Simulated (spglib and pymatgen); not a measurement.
Simulated powder pattern, Fe Kα, λ = 1.93735 Å (kinematic, ideal powder, no thermal factors, no anomalous dispersion; the 14 strongest lines at most, above 1 %, up to 2θ = 90°):

```json
[
 {"2θ (°)": "40.45", "I/Imax (%)": "4.6"},
 {"2θ (°)": "50.10", "I/Imax (%)": "100"},
 {"2θ (°)": "58.54", "I/Imax (%)": "58"},
 {"2θ (°)": "73.57", "I/Imax (%)": "1.5"},
 {"2θ (°)": "87.49", "I/Imax (%)": "37"}
]
```

Task: Which structure gives this pattern?
A) ZnNi3N, Pm-3m (No. 221), a = b = c = 3.7270 Å, α = β = γ = 90.00°
B) Ba2ZnN2, I4/mmm (No. 139), a = b = 4.1967 Å, c = 12.9837 Å, α = β = γ = 90.00°
C) Mn2ZnS4, Fd-3m, origin choice 1 (No. 227), a = b = c = 10.1289 Å, α = β = γ = 90.00°
D) Mn3ZnN, Pm-3m (No. 221), a = b = c = 3.9624 Å, α = β = γ = 90.00°

Result: D, Mn3ZnN, Pm-3m (No. 221), a = b = c = 3.9624 Å, α = β = γ = 90.00°

Other candidates: ZnNi3N, DFT-relaxed, Materials Project mp-1069270; Mn2ZnS4, DFT-relaxed, Materials Project mp-1104162; Ba2ZnN2, DFT-relaxed, Materials Project mp-9307.

Structure: Materials Project mp-15805, relaxed with DFT. Analysis: spglib and pymatgen, 0.01 Å.
